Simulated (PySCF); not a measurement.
Gas-phase reaction: Si₂O₂ + NO₂ → Si₂N + 2 O₂

Energies from PySCF, thermal terms from the rigid-rotor harmonic-oscillator model, ideal gas at 1 bar. † marks an energy on the PBE0/def2-TZVP geometry and frequencies; other levels use their own. Open shells (unrestricted): NO₂ (multiplicity 2), Si₂N (multiplicity 2, electronic degeneracy 4), O₂ (multiplicity 3); the rest are closed-shell singlets. Spin-orbit splitting is ignored; it lowers the true energy and changes the entropy of Si₂N. B3LYP is the form with VWN-RPA correlation. Si₂O₂: computed as isolated molecules; such fragments, hydroxides, amides, oligomers or adducts are transient or little studied in the gas. The harmonic model lacks anharmonicity and excited electronic states, which grow with temperature; levels with a mode under 35 cm⁻¹ are left out.

```tsv
level	ΔE electronic, kJ	ΔH°(298 K), kJ	ΔS°(298 K), J/K	ΔG°(1200 K), kJ
B3LYP/def2-TZVP†	718	710	159	516
BLYP/def2-TZVP†	704	696	159	501
PBE/def2-SVP	693	686	154	498
PBE0/def2-QZVP†	736	728	159	533
PBE0/def2-TZVP	730	723	159	528
r2SCAN/def2-TZVP†	727	720	159	525
```
ΔH° is lowest at PBE/def2-SVP and highest at PBE0/def2-QZVP†. No reference value is set beside these.
